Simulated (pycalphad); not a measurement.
Computed with pycalphad from the COST 507 light-alloy database (1999), at 1 atm. These are 1990s assessments: newer ones move some temperatures and phases.

Molar enthalpy of Al-10.8Sn (at.%) in equilibrium (SER reference):

| T (K) | H (kJ/mol) | phases |
|---|---|---|
| 1100 | 35.67 | LIQUID |
| 1060 | 34.42 | LIQUID |
| 1020 | 33.16 | LIQUID |
| 980 | 31.90 | LIQUID |
| 940 | 30.65 | LIQUID |
| 920 | 30.02 | LIQUID |
| 900 | 29.40 | LIQUID |
| 860 | 19.88 | FCC_A1 + LIQUID |
| 820 | 16.73 | FCC_A1 + LIQUID |
| 780 | 14.99 | FCC_A1 + LIQUID |
| 740 | 13.50 | FCC_A1 + LIQUID |
| 700 | 12.12 | FCC_A1 + LIQUID |
| 660 | 10.81 | FCC_A1 + LIQUID |
| 620 | 9.57 | FCC_A1 + LIQUID |
| 580 | 8.37 | FCC_A1 + LIQUID |
| 540 | 7.21 | FCC_A1 + LIQUID |
| 500 | 5.29 | FCC_A1 + BCT_A5 |
| 480 | 4.74 | FCC_A1 + BCT_A5 |
| 460 | 4.19 | FCC_A1 + BCT_A5 |
| 420 | 3.12 | FCC_A1 + BCT_A5 |
| 380 | 2.07 | FCC_A1 + BCT_A5 |

Cooling from 900 K to 500 K, across the freezing range, releases 24.1 kJ/mol, or 654 J/g. The slope is 31 J/(mol K) in the liquid and 28 J/(mol K) just below the solidus, where it includes any heat of precipitation. Liquidus 886 K, solidus 502 K. Changes were sought between steps of 20 K, so a narrower field can be missed.

FCC_A1 is fcc; BCT_A5 is bct (Sn).
